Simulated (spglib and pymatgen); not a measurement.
# RbBi2 structure problem

This cell was written in a non-standard basis with a shifted origin.

```xyz
6
Lattice="-7.9350 6.0581 -6.2173 -1.6834 5.4863 -3.6296 -7.2136 0.0454 -9.2888" Properties=species:S:1:pos:R:3 pbc="T T T"
Bi   -14.7238     9.5777   -16.7412
Bi    -6.3078     3.7828    -7.1734
Bi    -7.1495     6.5260    -8.9882
Bi   -11.1170     9.5550   -12.0968
Rb    -9.6441     5.8572   -12.0178
Rb    -4.6548     7.1947    -5.9586
```

Find the space group, the conventional cell and the occupied Wyckoff positions.

Cubic, point group m-3m, Pearson symbol cF24, cubic Laves (MgCu2 type) structure; the primitive cell holds 6 atoms. Sites, in one of the equivalent choices of origin:

Space group Fd-3m, origin choice 1 (No. 227); a = b = c = 9.6028 Å, α = β = γ = 90.00°

| atom | site | symmetry | x | y | z |
|---|---|---|---|---|---|
| Rb | 8b | -43m | 0.5000 | 0.5000 | 0.5000 |
| Bi | 16c | .-3m | 0.1250 | 0.1250 | 0.1250 |

The structure is the DFT-relaxed one (GGA, GGA+U or r2SCAN) of Materials Project entry mp-23253. Analysis: spglib and pymatgen, 0.01 Å.
